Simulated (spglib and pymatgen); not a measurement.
Space group Pnma (No. 62); a = 5.184 Å, b = 4.013 Å, c = 17.134 Å, α = 90.00°, β = 90.00°, γ = 90.00°

| atom | site | symmetry | x | y | z |
|---|---|---|---|---|---|
| Si | 4c | .m. | 0.0052 | 0.2500 | 0.6035 |
| Si | 4c | .m. | 0.1509 | 0.2500 | 0.0337 |
| Si | 4c | .m. | 0.3762 | 0.2500 | 0.3103 |
| Ru | 4c | .m. | 0.1540 | 0.7500 | 0.2641 |
| Ru | 4c | .m. | 0.0090 | 0.2500 | 0.8933 |
| Ru | 4c | .m. | 0.1734 | 0.2500 | 0.4704 |
| Ru | 4c | .m. | 0.3412 | 0.2500 | 0.1641 |

Task: List all atoms of the conventional cell.

Result: 28 atoms, in fractional coordinates:

```
atom       x       y       z
----  ------  ------  ------
Si    0.0052  0.2500  0.6035
Si    0.4948  0.7500  0.1035
Si    0.5052  0.2500  0.8965
Si    0.9948  0.7500  0.3965
Si    0.1509  0.2500  0.0337
Si    0.3491  0.7500  0.5337
Si    0.6509  0.2500  0.4663
Si    0.8491  0.7500  0.9663
Si    0.1238  0.7500  0.8103
Si    0.3762  0.2500  0.3103
Si    0.6238  0.7500  0.6897
Si    0.8762  0.2500  0.1897
Ru    0.1540  0.7500  0.2641
Ru    0.3460  0.2500  0.7641
Ru    0.6540  0.7500  0.2359
Ru    0.8460  0.2500  0.7359
Ru    0.0090  0.2500  0.8933
Ru    0.4910  0.7500  0.3933
Ru    0.5090  0.2500  0.6067
Ru    0.9910  0.7500  0.1067
Ru    0.1734  0.2500  0.4704
Ru    0.3266  0.7500  0.9704
Ru    0.6734  0.2500  0.0296
Ru    0.8266  0.7500  0.5296
Ru    0.1588  0.7500  0.6641
Ru    0.3412  0.2500  0.1641
Ru    0.6588  0.7500  0.8359
Ru    0.8412  0.2500  0.3359
```

The structure is the DFT-relaxed one (GGA, GGA+U or r2SCAN) of Materials Project entry mp-510412. By spglib and pymatgen, symprec 0.01 Å.
